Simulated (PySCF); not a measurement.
Gas-phase reaction: 4 TiCl3NH2 + 2 Cl2 → 4 TiCl4 + N2H2 + 2 NH3

Method: PySCF energies plus ideal-gas RRHO corrections (1 bar). † marks an energy on the PBE0/def2-TZVP geometry and frequencies; other levels use their own. MP2 freezes the core. All species are closed-shell singlets. B3LYP is the form with VWN-RPA correlation. TiCl3NH2: computed as isolated molecules; such fragments, hydroxides, amides, oligomers or adducts are transient or little studied in the gas. MP2 isn't extrapolated to the basis-set limit.

```json
[
 {"level": "B3LYP/def2-TZVP†", "ΔH°(298 K), kJ": "-311"},
 {"level": "HF/def2-TZVP†", "ΔH°(298 K), kJ": "(withheld)"},
 {"level": "MP2/def2-SVP†", "ΔH°(298 K), kJ": "(withheld)"},
 {"level": "PBE/def2-TZVP†", "ΔH°(298 K), kJ": "-311"},
 {"level": "PBE0/def2-TZVP", "ΔH°(298 K), kJ": "-301"}
]
```

Some entries are withheld; supply them.


- HF/def2-TZVP†, ΔH°(298 K), kJ: -315
- MP2/def2-SVP†, ΔH°(298 K), kJ: -396
